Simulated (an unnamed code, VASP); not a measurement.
# HfO2 in two plane-wave programs, part 2 of 2

One calculation is typed for both programs; each brings its own data sets. How far apart do they land? The cell is taken from a series of runs on this material, whose earlier steps may have relaxed, scaled, displaced or heated it; both programs get it as it stands.

VASP 6.6.1 and the unnamed code.

So far: Set-up; VASP: zone-centre phonons, PBEsol.

## Step 2: VASP: zone-centre phonons, PBEsol (continued)

Level of this step: PBEsol; plane waves and PAW (O, Hf_pv) (VASP).

Numbers of over 12 decimals in the logs are rounded to 6 here.

Parts of OUTCAR (step 2):

```text
ion  position               nearest neighbor table
   1  0.250  0.250  0.250-   3 2.23   3 2.23   3 2.23   3 2.23
   2  0.750  0.750  0.750-   3 2.23   3 2.23   3 2.23   3 2.23
   3  0.000  0.000  0.000-   2 2.23   2 2.23   2 2.23   1 2.23   1 2.23   1 2.23   2 2.23   1 2.23

  LATTYP: Found a body centered tetragonal cell.
 ALAT       =     3.7096867135
 C/A-ratio  =     1.3420896827

 Subroutine GETGRP returns: Found 16 space group operations
 (whereof 16 operations were pure point group operations)

The static configuration has the point symmetry D_4h.

 Found     59 irreducible k-points:

   k-points           NKPTS =     59   k-points in BZ     NKDIM =     59   number of bands    NBANDS=     17

   dimension x,y,z NGX =    30 NGY =   30 NGZ =   30
   dimension x,y,z NGXF=    60 NGYF=   60 NGZF=   60

   ENCUT  =  600.0 eV  44.10 Ry    6.64 a.u.   7.22  7.22  7.41*2*pi/ulx,y,z

   NELECT =      22.0000    total number of electrons

 k-points in reciprocal lattice and weights: Automatic mesh
   0.00000000  0.00000000  0.00000000       0.002
   0.12500000  0.00000000  0.00000000       0.016
   0.25000000  0.00000000  0.00000000       0.016
   0.37500000  0.00000000  0.00000000       0.016
   0.50000000  0.00000000  0.00000000       0.008
   0.12500000  0.12500000  0.00000000       0.004
   0.25000000  0.12500000  0.00000000       0.016
   0.37500000  0.12500000  0.00000000       0.016
   0.50000000  0.12500000  0.00000000       0.016
[...]
-0.37500000  0.12500000  0.50000000       0.008
  -0.25000000  0.25000000  0.50000000       0.004

 average (electrostatic) potential at core
       1 -69.9529       2 -69.9529       3 -37.8455

  Total       -5.5500077     -5.5500077     -0.6785772      0.0000000      0.0000000     -0.0000000
  in kB     -259.5618844   -259.5618844    -31.7355897      0.0000000      0.0000000     -0.0000000
  external PRESSURE =    -183.6197862 kB  Pullay stress =       0.0000000 kB

  energy-cutoff  :      600.00
  volume of cell :       34.26
      direct lattice vectors                 reciprocal lattice vectors
     0.000000000  2.623144631  2.489366132    -0.190610916  0.190610916  0.200854343
     2.623144631  0.000000000  2.489366132     0.190610916 -0.190610916  0.200854343
     2.623144631  2.623144631  0.000000000     0.190610916  0.190610916 -0.200854343

 POSITION                                       TOTAL-FORCE (eV/Angst)
 -----------------------------------------------------------------------------------
      1.31157      1.31157      1.24468         0.000000      0.000000      0.000000
      3.93472      3.93472      3.73405        -0.000000     -0.000000     -0.000000
      0.00000      0.00000      0.00000        -0.000000      0.000000     -0.000000
 -----------------------------------------------------------------------------------
    total drift:                                0.000000     -0.000000      0.000000

 MACROSCOPIC STATIC DIELECTRIC TENSOR (including local field effects in DFT)
 ------------------------------------------------------
           5.535970     0.000000     0.000000
           0.000000     5.535970     0.000000
           0.000000     0.000000     5.177712
 ------------------------------------------------------

 PIEZOELECTRIC TENSOR (including local field effects)  for field in x, y, z        (C/m^2)
          XX          YY          ZZ          XY          YZ          ZX
  --------------------------------------------------------------------------------
  x     0.00000     0.00000     0.00000     0.00000     0.00000     0.00000
  y     0.00000     0.00000     0.00000     0.00000     0.00000     0.00000
  z     0.00000     0.00000     0.00000     0.00000     0.00000     0.00000

 BORN EFFECTIVE CHARGES (including local field effects) (in |e|, cummulative output)
 ---------------------------------------------------------------------------------
 ion    1
    1    -2.81811     0.00000     0.00000
    2     0.00000    -2.81811     0.00000
    3     0.00000     0.00000    -2.63968
 ion    2
    1    -2.81811     0.00000     0.00000
    2     0.00000    -2.81811     0.00000
    3     0.00000     0.00000    -2.63968
 ion    3
    1     5.63623     0.00000     0.00000
    2     0.00000     5.63623     0.00000
    3     0.00000     0.00000     5.27935

 Eigenvectors and eigenvalues of the dynamical matrix
 ----------------------------------------------------

   1 f  =   17.391641 THz   109.274905 2PiTHz  580.122707 cm-1    71.926016 meV
             X         Y         Z           dx          dy          dz
      1.311572  1.311572  1.244683    -0.000000   -0.000000    0.707107
      3.934717  3.934717  3.734049     0.000000   -0.000000   -0.707107
      0.000000  0.000000  0.000000     0.000000    0.000000   -0.000000

   2 f  =   14.559746 THz    91.481581 2PiTHz  485.660843 cm-1    60.214243 meV
             X         Y         Z           dx          dy          dz
      1.311572  1.311572  1.244683    -0.441911   -0.552010    0.000000
      3.934717  3.934717  3.734049     0.441911    0.552010   -0.000000
      0.000000  0.000000  0.000000    -0.000000   -0.000000    0.000000

   3 f  =   14.559746 THz    91.481581 2PiTHz  485.660843 cm-1    60.214243 meV
             X         Y         Z           dx          dy          dz
      1.311572  1.311572  1.244683    -0.552010    0.441911   -0.000000
      3.934717  3.934717  3.734049     0.552010   -0.441911    0.000000
      0.000000  0.000000  0.000000    -0.000000   -0.000000    0.000000

   4 f  =    4.996418 THz    31.393419 2PiTHz  166.662559 cm-1    20.663514 meV
             X         Y         Z           dx          dy          dz
      1.311572  1.311572  1.244683     0.000000   -0.000000   -0.650987
      3.934717  3.934717  3.734049     0.000000   -0.000000   -0.650987
      0.000000  0.000000  0.000000     0.000000    0.000000    0.390426

   5 f  =    4.156369 THz    26.115234 2PiTHz  138.641530 cm-1    17.189351 meV
             X         Y         Z           dx          dy          dz
      1.311572  1.311572  1.244683     0.650857   -0.019663   -0.000000
      3.934717  3.934717  3.734049     0.650857   -0.019663   -0.000000
      0.000000  0.000000  0.000000    -0.389689    0.011773   -0.000000

   6 f  =    4.156369 THz    26.115234 2PiTHz  138.641530 cm-1    17.189351 meV
             X         Y         Z           dx          dy          dz
      1.311572  1.311572  1.244683     0.019663    0.650857   -0.000000
      3.934717  3.934717  3.734049     0.019663    0.650857   -0.000000
      0.000000  0.000000  0.000000    -0.011773   -0.389689    0.000000

   7 f/i=    0.000175 THz     0.001102 2PiTHz    0.005852 cm-1     0.000726 meV
             X         Y         Z           dx          dy          dz
      1.311572  1.311572  1.244683    -0.004990   -0.275632    0.000000
      3.934717  3.934717  3.734049    -0.004990   -0.275632    0.000000
      0.000000  0.000000  0.000000    -0.016669   -0.920720    0.000000

   8 f/i=    0.000175 THz     0.001102 2PiTHz    0.005852 cm-1     0.000726 meV
             X         Y         Z           dx          dy          dz
      1.311572  1.311572  1.244683     0.275632   -0.004990    0.000000
      3.934717  3.934717  3.734049     0.275632   -0.004990    0.000000
      0.000000  0.000000  0.000000     0.920720   -0.016669    0.000000

   9 f/i=    0.002827 THz     0.017764 2PiTHz    0.094305 cm-1     0.011692 meV
             X         Y         Z           dx          dy          dz
      1.311572  1.311572  1.244683    -0.000000    0.000000    0.276073
      3.934717  3.934717  3.734049    -0.000000    0.000000    0.276073
      0.000000  0.000000  0.000000    -0.000000    0.000000    0.920634

 MACROSCOPIC STATIC DIELECTRIC TENSOR IONIC CONTRIBUTION
 ------------------------------------------------------
          87.493036    -0.000000    -0.000000
          -0.000000    87.493036    -0.000000
          -0.000000    -0.000000    53.028778
 ------------------------------------------------------

 ELASTIC MODULI CONTR FROM IONIC RELAXATION (kBar)
 Direction    XX          YY          ZZ          XY          YZ          ZX
 --------------------------------------------------------------------------------
 XX          -0.0000     -0.0000      0.0000      0.0000     -0.0000     -0.0000
 YY          -0.0000     -0.0000      0.0000      0.0000     -0.0000     -0.0000
 ZZ           0.0000      0.0000      0.0000      0.0000      0.0000      0.0000
 XY           0.0000      0.0000      0.0000    -96.7009      0.0000      0.0000
 YZ          -0.0000     -0.0000      0.0000      0.0000    -81.3766      0.0000
 ZX          -0.0000     -0.0000      0.0000      0.0000      0.0000    -74.9393
 --------------------------------------------------------------------------------

 PIEZOELECTRIC TENSOR IONIC CONTR  for field in x, y, z        (C/m^2)
          XX          YY          ZZ          XY          YZ          ZX
  --------------------------------------------------------------------------------
  x     0.00000     0.00000     0.00000    -0.00000     0.00000     0.00000
  y     0.00000     0.00000     0.00000    -0.00000     0.00000     0.00000
  z    -0.00000    -0.00000     0.00000     0.00000     0.00000    -0.00000
```

Harder data sets than Hf_pv exist (the GW ones), and pressures, volumes and forces can shift noticeably with them.

## Step 3: unnamed code: zone-centre phonons, PBEsol

The unnamed code runs on its PAW soft_1 files.

The same cell, functional and mesh now go to the unnamed code, which takes its cutoff from its data sets.

The input, input.yaml:

```yaml
crystal:
  lattice:
    - [0.0, 2.6231446312, 2.4893661322]
    - [2.6231446312, 0.0, 2.4893661322]
    - [2.6231446312, 2.6231446312, 0.0]
  atoms:
    - { symbol: O, position: [0.25, 0.25, 0.25] }
    - { symbol: O, position: [0.75, 0.75, 0.75] }
    - { symbol: Hf, position: [0.0, 0.0, 0.0] }
kpoints:
  mp_grid: { grid: [8, 8, 8] }
hamiltonian:
  xc: pbesol
  pseudopotentials: { kind: paw, paw: { folder: soft_1 }, xc_functional: pbe }
scf:
  occupations: { method: fixed }
output:
  eigenvalues: true
phonons:
  method: dfpt
  dielectric: true
  rigid_motions: translations
```

Command:

```console
> dft run input.yaml --threads 4 --pin off --max-ram 10240MiB --backend cpu --events-out ev --progress --plain --runs-dir out
```

Log:

```text
Engine: dft, x86_64-unknown-linux-gnu
Pseudopotentials: kind: paw
Pseudopotential: O, paw, valence charge 6, recommended cutoff 420 eV (normal), soft_1/O.paw
Pseudopotential: Hf, paw, valence charge 26, recommended cutoff 420 eV (normal), soft_1/Hf.paw
Functional definition: PBEsol
  exchange = pbesol_x
  correlation = pbesol_c
Crystal: 3 atoms, lattice volume = 34.258 Å³
Basis set: ecut = 420 eV, 661 PW (Γ), exchange–correlation on 50×50×50 points (8 copies of the dense FFT grid, shifted against one another)
Bands: 23, of which v1, the nominal top of the filled ones, is band 19 counted from 1 (18 counted from 0)
Symmetry: 16 space group operations
k-points: 260 of 512 (irreducible under 1 space group operation, time reversal used)
Non-local potential: O, projectors of the file, l = 0: 2, l = 1: 2, l = 2: 1
Non-local potential: Hf, projectors of the file, l = 0: 3, l = 1: 2, l = 2: 2, l = 3: 3
PAW form: soft (Blöchl's): semilocal exchange-correlation on the pseudo side does not see the compensation charge
PAW frozen core: O, regenerated for the run's functional, and the local potential with it (the file was generated under x = pbe(κ = 0.804, μ = 0.219515), c = pbe(β = 0.066725))
PAW frozen core: Hf, regenerated for the run's functional, and the local potential with it (the file was generated under x = pbe(κ = 0.804, μ = 0.219515), c = pbe(β = 0.066725))
PAW one-centre angular grid: O, 110 points (default); XC on 64 Gauss nodes
PAW one-centre angular grid: Hf, 590 points (default); XC on 64 Gauss nodes
Initial density: superposition of atomic densities (chi_scale 0.1, normalization cell, long waves kept (reshape's long-wave potential 0.00 eV rms))
Initial wavefunctions: pseudopotential atomic-orbital guess
Functional: x = pbesol(κ = 0.804, μ = 0.123457), c = pbesol(β = 0.046)
SCF iter   1: F=—  HF=-16726.237088 eV  |F-HF|=—  |Δ(HF+E_count)|=         —  Δρ=9.10e-2  dr2=2.02e0  ethr=3.10e-3  ⟨swp⟩=4.0  Hψ=19604  notcnv=0  defer=508
preconditioner: auto → none  [insulator: Δε(μ)=2.152 eV  Ē_g=18.913 eV  n_scr=14 (ndim 8)  ℏωp=38.1 eV  f_vac=0.005  ε∞_Penn≈5.1]
SCF iter   2: F=—  HF=-16725.798447 eV  |F-HF|=—  |Δ(HF+E_count)|=   4.39e-1  Δρ=4.32e-2  dr2=6.12e-1  ethr=3.10e-3  ⟨swp⟩=2.1  Hψ=14056  notcnv=0  defer=453
SCF iter   3: F=—  HF=-16725.663490 eV  |F-HF|=—  |Δ(HF+E_count)|=   1.35e-1  Δρ=2.60e-2  dr2=1.11e-1  ethr=1.61e-3  ⟨swp⟩=2.0  Hψ=10368  notcnv=0  defer=520
SCF iter   4: F=—  HF=-16725.657239 eV  |F-HF|=—  |Δ(HF+E_count)|=   6.25e-3  Δρ=9.95e-3  dr2=1.60e-2  ethr=2.92e-4  ⟨swp⟩=2.0  Hψ=8438  notcnv=0  defer=520
SCF iter   5: F=—  HF=-16725.659166 eV  |F-HF|=—  |Δ(HF+E_count)|=   1.93e-3  Δρ=3.25e-3  dr2=1.39e-3  ethr=4.21e-5  ⟨swp⟩=2.0  Hψ=11472  notcnv=0  defer=520
SCF iter   6: F=—  HF=-16725.659284 eV  |F-HF|=—  |Δ(HF+E_count)|=   1.18e-4  Δρ=4.96e-4  dr2=2.97e-5  ethr=3.65e-6  ⟨swp⟩=2.0  Hψ=9880  notcnv=0  defer=520
SCF iter   7: F=—  HF=-16725.659294 eV  |F-HF|=—  |Δ(HF+E_count)|=   9.83e-6  Δρ=4.67e-5  dr2=3.81e-7  ethr=7.81e-8  ⟨swp⟩=2.1  Hψ=8633  notcnv=0  defer=9
SCF iter   8: F=—  HF=-16725.659296 eV  |F-HF|=—  |Δ(HF+E_count)|=   2.15e-6  Δρ=4.78e-6  dr2=4.14e-9  ethr=1.00e-9  ⟨swp⟩=2.1  Hψ=10890  notcnv=0  defer=5
SCF iter   9: F=-16725.659296 eV  HF=-16725.659296 eV  |F-HF|=2.91e-11  |Δ(HF+E_count)|=   2.18e-9  Δρ=7.43e-7  dr2=6.43e-11  ethr=1.00e-12  ⟨swp⟩=6.8  Hψ=42840  notcnv=0
SCF 1 converged in 9 iterations: F = -16725.659296 eV  dr2 = 6.43e-11
  greatest PAW one-centre occupation: 0.999 electrons in one spin orbital (limit 2), on the Hf atom at site 2 (counted from 0), in its partial waves of l = 3
NSCF: frozen V_eff on 3 k-points
DFPT response loops at Γ: preconditioner auto → none (the input reference at scf.mixing.eps_inf says where Resta's filter doesn't serve); β = 0.50; Broyden in place of MSR1
SCF converged after 9 iterations
Free energy (F): -16725.659296 eV
Harris-Foulkes:  -16725.659296 eV  (|F-HF|=2.91e-11)
Internal energy: -16725.659296 eV  (E = F + TS)
E sigma→0 (E₀):  -16725.659296 eV
Fermi energy:    14.125421 eV
--- Per-component energies (eV) ---
  E_band       = -36.626773
  E_kinetic    = 736.658876
  E_local      = -7123.232852  (includes V_loc(G=0)·N_el)
  E_nonlocal   = 175.216217
  E_hartree    = 3378.672292
  E_xc         = -404.321307
  E_vxc        = -434.012624  (∫ρ·V_xc dr)
  E_paw        = -7890.812456  (= ΣΔE_a)
  E_vpaw       = -148.603037  (= ΣTr[D̂ρ^β])
  E_aug_tail   = 0.001824  (compensation charges beyond the density's cutoff)
  E_ewald      = -5599.163522
  E_core_change = 1.321632  (= ΣΔE_core)
  E_smearing   = -0.000000  (= −TS)
  E_closure    = -0.000000  (closes the sum)
  Σ components = -16725.659296   (vs F -16725.659296, Δ=0.00e0)
--- Band table (eV; the first three rows and the last of 260) ---
  k-point 0: bands = [... 15 lower, 8.6442, 12.9276, 12.9276, 13.6144, 17.1439, 17.4777, 19.1222, 23.4917]
  k-point 1: bands = [... 15 lower, 9.0167, 12.5250, 12.6687, 13.2580, 17.4505, 17.7494, 19.6931, 22.8642]
  k-point 2: bands = [... 15 lower, 9.9239, 11.7032, 12.2131, 12.6132, 17.9655, 18.0900, 20.3367, 22.3402]
  k-point 259: bands = [... 15 lower, 10.7119, 11.0821, 11.9091, 12.0072, 17.9858, 18.1851, 20.1806, 22.3364]
--- Phonons (Γ-DFPT): 4 representative perturbations + reference, on 260 of 512 k-points (Σ response iterations 18) ---
  k mesh reduced under 1 symmetry operation, with k and −k counted as one. Each operation leaves every solved perturbation unchanged. A smaller set is not considered because the run solves the response to a homogeneous field
  ASR residual: 3.221e-4 → 0.000e0 eV/Å²; symmetrization residual: 8.177e-7 eV/Å²
  ASR residual per site (eV/Å²): 3.22e-4 3.22e-4 1.03e-4
  Γ frequencies (cm⁻¹): 0.00 0.00 0.00 149.85 149.85 174.60 490.94 490.94 583.51
  ε∞ (high-frequency dielectric tensor):
        5.578371     0.000000     0.000000
        0.000000     5.578371     0.000000
        0.000000     0.000000     5.215221
  ε⁰ (static dielectric tensor: ions relaxed, cell fixed):
       81.455966     0.000000    -0.000000
        0.000000    81.455966     0.000000
       -0.000000     0.000000    54.125996
  ε⁰ − ε∞ (ionic part):
       75.877595     0.000000    -0.000000
        0.000000    75.877595     0.000000
       -0.000000     0.000000    48.910775
  softest optical mode at Γ: 149.85 cm⁻¹; the repairs (sum rule, projections) moved no ω² at Γ by more than (2.37 cm⁻¹)²
  Born effective charges Z* (e; rows j = field, columns β = displacement):
    site 0:
        -2.83659    0.00000    0.00000
         0.00000   -2.83659    0.00000
         0.00000   -0.00000   -2.65360
    site 1:
        -2.83659    0.00000    0.00000
         0.00000   -2.83659   -0.00000
        -0.00000   -0.00000   -2.65360
    site 2:
         5.67317    0.00000    0.00000
         0.00000    5.67317    0.00000
        -0.00000    0.00000    5.30720
  Z* charge neutrality: 1.807e-5 e pre-enforcement
  k-mesh period / interband length: 28.9 Å / 1.42 Å = 20.35 at k = (0.0000, 0.0000, 0.0000), direct gap 3.529 eV — 14 or more, which is no proof of convergence
  optical modes at Γ without the LO–TO term, one row a degenerate level:
      ω (cm⁻¹)  modes    IR ((D/Å)²/amu)
        149.85      2            54.7314
        174.60      1            23.9489
        490.94      2             0.0000
        583.51      1             0.0000
  optical modes at Γ + LO–TO along q̂ = [1.0000, 0.0000, 0.0000]:
      ω (cm⁻¹)  modes    IR ((D/Å)²/amu)
        149.85      1            27.3657
        174.60      1            23.9489
[...]
optical modes at Γ + LO–TO along q̂ = [0.0000, 1.0000, 0.0000]:
      ω (cm⁻¹)  modes    IR ((D/Å)²/amu)
[...]
174.60      1            23.9489
        490.94      2             0.0000
        572.60      1            27.3657
        583.51      1             0.0000
  optical modes at Γ + LO–TO along q̂ = [0.0000, 0.0000, 1.0000]:
      ω (cm⁻¹)  modes    IR ((D/Å)²/amu)
        149.85      2            54.7314
        490.94      2             0.0000
        562.48      1            23.9489
        583.51      1             0.0000
```

The job ended after 32 s (4 threads of Intel Xeon Platinum 8559C (Emerald Rapids), shared host; peak memory 1.1 GiB).

In the SCF lines HF is the Harris–Foulkes energy and dr2 the Hartree energy of the density residual, in eV; the loop may stop once dr2 is under the threshold and the program's other checks hold. Hψ counts applications of the Hamiltonian.

## Step 4: Comparison

Known differences besides the potentials themselves: fixed occupations in the unnamed code, narrow Gaussian smearing in VASP; the data sets hold 38 valence electrons in the unnamed code (on its PAW soft_1 files) and 22 in VASP; the cutoff is 420 eV in the unnamed code and 600 eV in VASP; the unnamed code makes its cores anew for this functional, VASP keeps those of its PBE data sets. Total energies have different zeros and are not compared.

Compared:

| quantity | unnamed code | VASP | difference |
| --- | --- | --- | --- |
| ε∞ xx | 5.58 | 5.54 | +0.77 % |
| ε∞ yy | 5.58 | 5.54 | +0.77 % |
| ε∞ zz | 5.22 | 5.18 | +0.72 % |
| Born charge of O1 (mean of the diagonal) (e) | -2.78 | -2.76 | -0.02 |
| Born charge of Hf3 (mean of the diagonal) (e) | 5.55 | 5.52 | +0.03 |
| optical mode 1 to 2 (cm⁻¹) | 149.8 | 138.6 | +8.08 % |
| optical mode 3 (cm⁻¹) | 174.6 | 166.7 | +4.76 % |
| optical mode 4 to 5 (cm⁻¹) | 490.9 | 485.7 | +1.09 % |
| optical mode 6 (cm⁻¹) | 583.5 | 580.1 | +0.58 % |

Modes are paired by rising frequency, not by their patterns, so a pair may set unlike modes beside each other; they are those without the splitting of longitudinal modes.

## Step 5: Outcome

```yaml
r_m_s_difference_of_the_optical_zone_centre_modes_each_program_s_sorted_by_frequency_zone_centre_phonons_pbesol: 8.0 cm⁻¹
difference_in_optical_mode_1_to_2_zone_centre_phonons_pbesol: +8.1 %
```

What this shows: The r.m.s. difference of the optical zone-centre modes, each program's sorted by frequency is 8.0 cm⁻¹ (zone-centre phonons, PBEsol). The data sets hold unlike numbers of valence electrons (38 in the unnamed code and 22 in VASP), so part of the differences may come from the potentials. Among the rows given in per cent, the largest difference of the zone-centre phonons, PBEsol pair is in optical mode 1 to 2, +8.1 %. What causes the difference of the zone-centre phonons, PBEsol pair stays open here. How closely two codes agree says nothing of how well the functional describes the real material.

[Lines on the potential files, build, host, timing and source positions are cut from VASP's logs without a mark.]

[Logs are printed without paths, hosts, clocks, repeated set-up lines and the standing remarks that a program may print on its own settings, such as how far it seeks lower states.]

[Hosts, paths, dates, database ids (printed as entryN), source tags and the programs' standing remarks are cut or masked in the printed files.]

[VASP runs that did not converge can be left out without a line of their own.]
